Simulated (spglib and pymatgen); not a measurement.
Space group C2/m (No. 12); a = 13.774 Å, b = 11.363 Å, c = 9.769 Å, α = γ = 90.00°, β = 130.27°

| atom | site | symmetry | x | y | z |
|---|---|---|---|---|---|
| Zr | 4g | 2 | 0.0000 | 0.1868 | 0.0000 |
| Te | 4h | 2 | 0.5000 | 0.1675 | 0.5000 |
| Te | 4i | m | 0.0651 | 0.5000 | 0.3742 |
| Br | 8j | 1 | 0.1732 | 0.3304 | 0.0902 |
| Br | 8j | 1 | 0.0904 | 0.1692 | 0.3331 |
| Br | 4i | m | 0.1581 | 0.0000 | 0.0777 |

### Question
Do the factor-group analysis of the Γ-point phonons.

### Answer
Point group 2/m, 16 atoms in the primitive cell, 48 modes. Γ = 12Ag + 12Bg + 10Au + 14Bu. Acoustic: Au + 2Bu. IR active: 9Au + 12Bu. Raman active: 12Ag + 12Bg. Silent: none. (Labels as in phonopy's character tables, standard setting.)

Coordinates from mp-28671 of the Materials Project (computed, not measured). Worked out with spglib and pymatgen to 0.01 Å.
